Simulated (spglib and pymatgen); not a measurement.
Space group Cc (No. 9); a = 5.4906 Å, b = 11.7705 Å, c = 6.4214 Å, α = 90.00°, β = 96.09°, γ = 90.00°

```csv
atom,site,symmetry,x,y,z
Zn,4a,1,0.4932,0.0421,0.1357
H,4a,1,0.1900,0.0603,0.3940
I,4a,1,0.3784,0.3158,0.3653
O,4a,1,0.3169,0.4614,0.2690
O,4a,1,0.1812,0.1656,0.0013
O,4a,1,0.1896,0.6837,0.0873
O,4a,1,0.3679,0.0682,0.4153
```

**Question.** List the strongest reflections for Mo Kα radiation (λ = 0.71073 Å).

**Answer.** Simulated powder pattern, Mo Kα, λ = 0.71073 Å (kinematic, ideal powder, no thermal factors, no anomalous dispersion; the 30 strongest lines at most, above 1 %, up to 2θ = 45°):

```
2θ (°)  d (Å)  I/Imax (%)             hkl
------  -----  ----------  --------------
8.23    4.953          22           (110)
9.42    4.327          81           (021)
9.92    4.110          78        (-1 1 1)
10.90   3.743         100           (111)
12.81   3.186          81           (130)
14.53   2.809          42        (-1 1 2)
14.55   2.806          37           (022)
14.96   2.730          23           (200)
15.28   2.672          51           (041)
15.88   2.573          11           (112)
16.50   2.476         9.9           (220)
17.12   2.388          16        (-2 2 1)
18.65   2.193          11        (-2 0 2)
18.92   2.162          16           (150)
19.92   2.055          15        (-2 2 2)
20.19   2.028          21        (-1 1 3)
20.45   2.001          10     (023)+(240)
20.74   1.974          16           (202)
21.89   1.871          10           (222)
21.93   1.869          35           (241)
22.45   1.826          14        (-1 5 2)
23.35   1.756          10           (152)
23.78   1.725         9.6           (043)
24.34   1.686          11           (311)
26.19   1.569          10        (-2 6 1)
26.56   1.547          17           (171)
27.08   1.518          17        (-2 4 3)
28.10   1.464          13        (-1 3 4)
29.15   1.412          11           (332)
31.01   1.330        10.0  (420)+(-4 2 1)
```

Structure: Materials Project mp-1104064, relaxed with DFT. Analysis: spglib and pymatgen, 0.01 Å.
